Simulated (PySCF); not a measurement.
Gas-phase reaction: SiF2 + SiH3 ⇌ 2 SiHF + H

Method: PySCF energies (xtb for GFN2) plus ideal-gas RRHO corrections (1 bar). † marks an energy on the PBE0/def2-TZVP geometry and frequencies; other levels use their own. MP2 and CCSD(T) freeze the core. 6-31G* has spherical d functions here. Open shells (unrestricted): SiH3 (multiplicity 2), H (multiplicity 2); the rest are closed-shell singlets. GFN2 has no spin-polarisation term. B3LYP is the form with VWN-RPA correlation. SiHF: computed as isolated molecules; such fragments, hydroxides, amides, oligomers or adducts are transient or little studied in the gas. MP2 isn't extrapolated to the basis-set limit. CCSD(T) isn't extrapolated to the basis-set limit.

| level | ΔH°(298 K), kJ |
|---|---|
| B3LYP/6-31G* | 348 |
| BLYP/def2-TZVP† | 332 |
| CCSD(T)/def2-SVP† | ___ |
| GFN2-xTB | 308 |
| HF/def2-TZVP† | 322 |
| M06-2X/def2-TZVP† | ___ |
| MP2/def2-SVP† | ___ |
| PBE/def2-TZVP† | 343 |
| PBE0/def2-QZVP† | ___ |
| PBE0/def2-SVP† | 351 |
| PBE0/def2-TZVP | 352 |

Q: What belongs in the gaps?

A: 
- CCSD(T)/def2-SVP†, ΔH°(298 K), kJ: 332
- M06-2X/def2-TZVP†, ΔH°(298 K), kJ: 345
- MP2/def2-SVP†, ΔH°(298 K), kJ: 339
- PBE0/def2-QZVP†, ΔH°(298 K), kJ: 352
